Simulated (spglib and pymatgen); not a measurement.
# Eu(AlSe$_{2}$)$_{2}$ structure problem

Space group Cccm (No. 66); a = 6.2230 Å, b = 10.9075 Å, c = 10.9408 Å, α = 90.00°, β = 90.00°, γ = 90.00°

| atom | site | symmetry | x | y | z |
|---|---|---|---|---|---|
| Eu | 4b | 222 | 0.0000 | 0.5000 | 0.2500 |
| Al | 8l | ..m | 0.0010 | 0.2405 | 0.0000 |
| Se | 8l | ..m | 0.2348 | 0.5834 | 0.0000 |
| Se | 8k | ..2 | 0.2500 | 0.2500 | 0.1670 |

Question: Which lines does a powder of this crystal give with Cu Kα radiation (λ = 1.54184 Å)?

Answer: Simulated powder pattern, Cu Kα, λ = 1.54184 Å (kinematic, ideal powder, no thermal factors, no anomalous dispersion; the 30 strongest lines at most, above 1 %, up to 2θ = 90°):

| 2θ (°) | I/Imax (%) | hkl |
|---|---|---|
| 16.40 | 74 | (110) |
| 23.13 | 51 | (112) |
| 28.43 | 20 | (130) |
| 29.55 | 79 | (113) |
| 29.60 | 79 | (131) |
| 32.74 | 22 | (004) |
| 32.84 | 21 | (040) |
| 32.89 | 21 | (132) |
| 33.12 | 16 | (202) |
| 33.15 | 17 | (220) |
| 36.76 | 26 | (024) |
| 36.83 | 46 | (042)+(114) |
| 37.10 | 100 | (222) |
| 43.90 | 12 | (134) |
| 47.17 | 13 | (152) |
| 47.62 | 14 | (312) |
| 50.87 | 17 | (135) |
| 50.94 | 17 | (153) |
| 51.36 | 16 | (313) |
| 51.40 | 15 | (331) |
| 52.95 | 11 | (026) |
| 53.09 | 11 | (062) |
| 56.05 | 29 | (244) |
| 58.68 | 17 | (206) |
| 58.83 | 17 | (260) |
| 59.41 | 12 | (400) |
| 67.02 | 7.4 | (173) |
| 73.57 | 14 | (066) |
| 85.30 | 9.1 | (248) |
| 85.47 | 8.7 | (284) |

The structure is the DFT-relaxed one (GGA, GGA+U or r2SCAN) of Materials Project entry mp-1103552. Worked out with spglib and pymatgen to 0.01 Å.
